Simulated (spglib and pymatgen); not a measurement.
Space group C2/m (No. 12); a = 9.8630 Å, b = 3.9286 Å, c = 10.2977 Å, α = 90.00°, β = 106.51°, γ = 90.00°

| atom | site | symmetry | x | y | z |
|---|---|---|---|---|---|
| Eu | 4i | m | 0.2207 | 0.0000 | 0.2019 |
| Ti | 4i | m | 0.3808 | 0.0000 | 0.5646 |
| Cl | 4i | m | 0.3881 | 0.5000 | 0.0972 |
| O | 4i | m | 0.1494 | 0.5000 | 0.2620 |
| O | 4i | m | 0.4236 | 0.0000 | 0.3807 |
| O | 4i | m | 0.1669 | 0.0000 | 0.4404 |

Task: Expand the sites to the full conventional cell.

Result: 24 atoms, in fractional coordinates:

| atom | x | y | z |
|---|---|---|---|
| Eu | 0.2207 | 0.0000 | 0.2019 |
| Eu | 0.2793 | 0.5000 | 0.7981 |
| Eu | 0.7207 | 0.5000 | 0.2019 |
| Eu | 0.7793 | 0.0000 | 0.7981 |
| Ti | 0.1192 | 0.5000 | 0.4354 |
| Ti | 0.3808 | 0.0000 | 0.5646 |
| Ti | 0.6192 | 0.0000 | 0.4354 |
| Ti | 0.8808 | 0.5000 | 0.5646 |
| Cl | 0.1119 | 0.0000 | 0.9028 |
| Cl | 0.3881 | 0.5000 | 0.0972 |
| Cl | 0.6119 | 0.5000 | 0.9028 |
| Cl | 0.8881 | 0.0000 | 0.0972 |
| O | 0.1494 | 0.5000 | 0.2620 |
| O | 0.3506 | 0.0000 | 0.7380 |
| O | 0.6494 | 0.0000 | 0.2620 |
| O | 0.8506 | 0.5000 | 0.7380 |
| O | 0.0764 | 0.5000 | 0.6193 |
| O | 0.4236 | 0.0000 | 0.3807 |
| O | 0.5764 | 0.0000 | 0.6193 |
| O | 0.9236 | 0.5000 | 0.3807 |
| O | 0.1669 | 0.0000 | 0.4404 |
| O | 0.3331 | 0.5000 | 0.5596 |
| O | 0.6669 | 0.5000 | 0.4404 |
| O | 0.8331 | 0.0000 | 0.5596 |

Structure: Materials Project mp-555860, relaxed with DFT. Worked out with spglib and pymatgen to 0.01 Å.
